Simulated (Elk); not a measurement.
Worked example: self-consistent single point of YN (Fm-3m, 2 atoms in the cell) in Elk.

Computed with Elk with LDA (PW92), all-electron FP-LAPW, Elk's shipped species files, APW+lo basis with extra local orbitals.

```yaml
crystal:
  lattice:
    - [0.00000, 2.49170, 2.49170]
    - [2.49170, 0.00000, 2.49170]
    - [2.49170, 2.49170, 0.00000]
  atoms:
    - { symbol: Y, position: [0.00000, 0.00000, 0.00000] }
    - { symbol: N, position: [0.50000, 0.50000, 0.50000] }
```

Reference input (self-consistent single point, DFT, PBE, all-electron FP-LAPW, Elk's shipped species files, APW+lo basis with extra local orbitals): xctype = 20; rgkmax = 8; stype = 0; swidth = 0.00999582 Ha; ngridk = 6 6 6; tforce = true; gmaxvr = 18 1/bohr; lmaxapw = 10; lmaxo = 8; nxlo = 2; lorbcnd = true; lradstp = 2. This run's input differs from it in these lines:

```diff
@@ -2,5 +2,2 @@
   0
-
-xctype
-  20
```

Output (repeated stretches shortened):

```
│ Self-consistent loop started │
│ Loop number : 1 │
 total energy                :     -3439.12631767
│ Loop number : 2 │
 total energy                :     -3439.17379792
RMS change in Kohn-Sham potential (target) :   0.2605844532     (  0.1000000000E-05)
Absolute change in total energy (target)   :   0.4748024796E-01 (  0.1000000000E-03)
│ Loop number : 3 │
 total energy                :     -3439.21771364
RMS change in Kohn-Sham potential (target) :   0.1720844884     (  0.1000000000E-05)
Absolute change in total energy (target)   :   0.5578577500E-01 (  0.1000000000E-03)
│ Loop number : 4 │
   [... lines left out ...]
Absolute change in total energy (target)   :   0.1116462801E-02 (  0.1000000000E-03)
│ Loop number : 15 │
 total energy                :     -3436.45499431
RMS change in Kohn-Sham potential (target) :   0.4506665934E-06 (  0.1000000000E-05)
Absolute change in total energy (target)   :   0.2373315824E-03 (  0.1000000000E-03)
│ Loop number : 16 │
 total energy                :     -3436.45497456
RMS change in Kohn-Sham potential (target) :   0.1993255870E-06 (  0.1000000000E-05)
Absolute change in total energy (target)   :   0.3958546586E-04 (  0.1000000000E-03)
Convergence targets achieved

│ Loop number : 17 │

Energies :
 Fermi                       :     0.296485427232
 total energy                :     -3436.45495902

Density of states at Fermi energy :    3.169376411
 (states/Hartree/unit cell)

Estimated indirect band gap :   0.7115025065E-02
 from k-point      1 to k-point     13
Estimated direct band gap   :   0.2282498239E-01
 at k-point     13

Charges :
 core                        :    30.00000000
 valence                     :    16.00000000
 interstitial                :    2.712563498
 muffin-tins (core leakage)
  species :    1 (Y)
   atom    1                 :    36.87684695     (  0.9119970105E-05)
  species :    2 (N)
   atom    1                 :    6.410589554     (  0.2138103239E-06)
 total in muffin-tins        :    43.28743650
   [... lines left out ...]
   total force               :    -0.00000000    0.00000000   -0.00000000
   total magnitude           :     0.00000000
 species :    2 (N)
  atom :    1
   Hellmann-Feynman          :     0.00000000   -0.00000000    0.00000000
   IBS                       :     0.00000000    0.00000000   -0.00000000
   total force               :     0.00000000   -0.00000000    0.00000000
   total magnitude           :     0.00000000
```

The run converged in 17 iterations. The count includes the last loop, which Elk runs after its targets are met. 

The starting cell comes from a database of computed structures (which also holds hypothetical and non-ambient phases and stackings), without a prior relaxation at this level. Its lattice was rescaled by a random factor within 2.5 % of one. Values depend on the basis (sphere radii, cutoffs, local orbitals), which need not be converged. The log's line on a gap gives a spacing of levels on this mesh, which the program prints for metals too.
